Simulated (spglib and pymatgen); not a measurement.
**Hf$_{9}$AsW$_{4}$ structure problem**

```
CELL_PARAMETERS angstrom
      8.70300     0.00000     0.00000
     -4.35150     7.53702     0.00000
      0.00000     0.00000     8.70967
ATOMIC_POSITIONS crystal
  Hf 0.39037 0.19519 0.54596
  Hf 0.60963 0.80481 0.45404
  Hf 0.19519 0.39037 0.04596
  Hf 0.80481 0.60963 0.95404
  Hf 0.80481 0.19519 0.54596
  Hf 0.19519 0.80481 0.45404
  Hf 0.60963 0.80481 0.04596
  Hf 0.39037 0.19519 0.95404
  Hf 0.80481 0.60963 0.54596
  Hf 0.19519 0.39037 0.45404
  Hf 0.19519 0.80481 0.04596
  Hf 0.80481 0.19519 0.95404
  Hf 0.08019 0.54010 0.75000
  Hf 0.91981 0.45990 0.25000
  Hf 0.54010 0.08019 0.25000
  Hf 0.45990 0.91981 0.75000
  Hf 0.45990 0.54010 0.75000
  Hf 0.54010 0.45990 0.25000
  As 0.66667 0.33333 0.75000
  As 0.33333 0.66667 0.25000
  W  0.00000 0.00000 0.50000
  W  0.00000 0.00000 0.00000
  W  0.77990 0.88995 0.75000
  W  0.22010 0.11005 0.25000
  W  0.88995 0.77990 0.25000
  W  0.11005 0.22010 0.75000
  W  0.11005 0.88995 0.75000
  W  0.88995 0.11005 0.25000
```

Task: Convert this structure to an XYZ file.

Result: 
```xyz
28
Lattice="8.7030 0.0000 0.0000 -4.3515 7.5370 0.0000 0.0000 0.0000 8.7097" Properties=species:S:1:pos:R:3 pbc="T T T"
Hf     2.5480     1.4711     4.7551
Hf     1.8035     6.0659     3.9545
Hf     0.0000     2.9422     0.4003
Hf     4.3515     4.5948     8.3094
Hf     6.1550     1.4711     4.7551
Hf    -1.8035     6.0659     3.9545
Hf     1.8035     6.0659     0.4003
Hf     2.5480     1.4711     8.3094
Hf     4.3515     4.5948     4.7551
Hf     0.0000     2.9422     3.9545
Hf    -1.8035     6.0659     0.4003
Hf     6.1550     1.4711     8.3094
Hf    -1.6523     4.0707     6.5323
Hf     6.0038     3.4663     2.1774
Hf     4.3515     0.6044     2.1774
Hf     0.0000     6.9326     6.5323
Hf     1.6523     4.0707     6.5323
Hf     2.6992     3.4663     2.1774
As     4.3515     2.5123     6.5323
As     0.0000     5.0247     2.1774
W      0.0000     0.0000     4.3548
W      0.0000     0.0000     0.0000
W      2.9149     6.7076     6.5323
W      1.4366     0.8294     2.1774
W      4.3515     5.8781     2.1774
W      0.0000     1.6589     6.5323
W     -2.9149     6.7076     6.5323
W      7.2664     0.8294     2.1774
```

Structure: Materials Project mp-973675, relaxed with DFT. By spglib and pymatgen, symprec 0.01 Å.
